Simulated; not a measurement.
Input file for the program: R-BHLYP/def2-TZVPP on C2H6O2 (SMILES OCCO).

Input for the program:
```yaml
crystal:
  periodic: [false, false, false]
  atoms:
    - {symbol: O, position_ang: [1.65904513, -0.49235823, 0.13170950]}
    - {symbol: C, position_ang: [0.73679847, 0.58395211, 0.12954025]}
    - {symbol: C, position_ang: [-0.62450087, 0.15341527, -0.36992054]}
    - {symbol: O, position_ang: [-1.09792822, -0.84706074, 0.53514003]}
    - {symbol: H, position_ang: [1.23232948, -1.21991430, 0.60124016]}
    - {symbol: H, position_ang: [0.63181296, 1.01285356, 1.13447630]}
    - {symbol: H, position_ang: [1.14491558, 1.35294597, -0.52819495]}
    - {symbol: H, position_ang: [-0.53111548, -0.25411902, -1.38229450]}
    - {symbol: H, position_ang: [-1.30399253, 1.01415028, -0.39404865]}
    - {symbol: H, position_ang: [-1.84736450, -1.30386491, 0.14235241]}
basis:
  gaussian:
    orbitals: def2-TZVPP
hamiltonian:
  xc: {name: BHLYP}
scf: {lower_state_search: off}
```

It printed:

```
WARN dft: RAYON_NUM_THREADS=2 ignored (pool sized by the plan → 2); use --threads N
Functional definition: BHLYP
these checks for a lower state are left out or cut short: stability, starts, cluster_reference, orbital_swaps, neighbouring_geometries, increment
integrals: 0.10 GiB planned
1150 factors; their error is unknown
mean field: 1.03 GiB planned
mean field evaluation 1: about -6259.5114 eV, gradient 5.4e1 eV
mean field evaluation 2: about -6259.2884 eV, gradient 5.7e1 eV
mean field evaluation 4: about -6264.8044 eV, gradient 2.1e0 eV
mean field evaluation 8: about -6264.8125 eV, gradient 3.8e-2 eV
mean field evaluation 16: about -6264.8312 eV, gradient 9.5e-5 eV
mean field -6264.83119167 eV, -230.2282998386 hartree, gradient 2.2e-6 eV, S^2 0.000000; 0 other end points of the search recorded, 0 dependent functions left out
reference -6264.83135758 eV, -230.2283059359 hartree; 17, 17 occupied and 191, 191 virtual orbitals, 1150 factors
Total energy: -6264.83135758 eV, -230.2283059359 hartree
Checks for a lower state left out: stability, starts, cluster_reference, orbital_swaps, neighbouring_geometries, increment
```

The calculation finished and met its thresholds.

Cost: about 2.5 core-seconds (a rough figure).
